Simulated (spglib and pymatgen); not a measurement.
VW structure problem

An unreduced description of a crystal follows.

```cif
data_VW
_chemical_formula_sum 'V1 W1'
_space_group_name_H-M_alt 'P 1'
_space_group_IT_number 1
_cell_length_a 4.43884
_cell_length_b 4.27140
_cell_length_c 5.05548
_cell_angle_alpha 32.338
_cell_angle_beta 116.041
_cell_angle_gamma 90.000
loop_
_space_group_symop_operation_xyz
  'x, y, z'
loop_
_atom_site_label
_atom_site_type_symbol
_atom_site_fract_x
_atom_site_fract_y
_atom_site_fract_z
_atom_site_occupancy
V1 V 0.89847 0.50327 0.93408 1
W1 W 0.39847 0.00327 0.93408 1
```

Question: Find the space group, the conventional cell and the occupied Wyckoff positions.

Answer: Orthorhombic, point group mmm, Pearson symbol oS4; the primitive cell holds 2 atoms. Sites, in one of the equivalent choices of origin:

Space group Cmmm (No. 65); a = 3.090 Å, b = 4.439 Å, c = 4.271 Å, α = 90.00°, β = 90.00°, γ = 90.00°

```csv
atom,site,symmetry,x,y,z
V,2a,mmm,0.0000,0.0000,0.0000
W,2c,mmm,0.0000,0.5000,0.5000
```

Coordinates from mp-1216231 of the Materials Project (computed, not measured). Analysis: spglib and pymatgen, 0.01 Å.
